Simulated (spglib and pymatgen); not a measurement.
# Tb(CoGe)$_{6}$ in P6/mmm

```cif
data_Co6Ge6Tb
_chemical_formula_sum 'Tb1 Co6 Ge6'
_space_group_name_H-M_alt 'P6/mmm'
_space_group_IT_number 191
_space_group_name_Hall '-P 6 2'
_cell_length_a 5.09891
_cell_length_b 5.09891
_cell_length_c 7.87834
_cell_angle_alpha 90.000
_cell_angle_beta 90.000
_cell_angle_gamma 120.000
loop_
_atom_site_label
_atom_site_type_symbol
_atom_site_symmetry_multiplicity
_atom_site_Wyckoff_symbol
_atom_site_fract_x
_atom_site_fract_y
_atom_site_fract_z
_atom_site_occupancy
Tb1 Tb 1 a 0.00000 0.00000 0.00000 1
Co1 Co 6 i 0.50000 0.50000 0.25091 1
Ge1 Ge 2 c 0.33333 0.66667 0.00000 1
Ge2 Ge 2 d 0.33333 0.66667 0.50000 1
Ge3 Ge 2 e 0.00000 0.00000 0.34489 1
```

Task: Decompose the zone-centre vibrations into irreducible representations and say which are IR or Raman active.

Result: Point group 6/mmm, 13 atoms in the primitive cell, 39 modes. Γ = 2A1g + 3B1g + B2g + 3E1g + 3E2g + 5A2u + B1u + B2u + 6E1u + E2u. Acoustic: A2u + E1u. IR active: 4A2u + 5E1u. Raman active: 2A1g + 3E1g + 3E2g. Silent: 3B1g + B2g + B1u + B2u + E2u. (Labels as in phonopy's character tables, standard setting.)

Coordinates from mp-1104200 of the Materials Project (computed, not measured). Analysis: spglib and pymatgen, 0.01 Å.
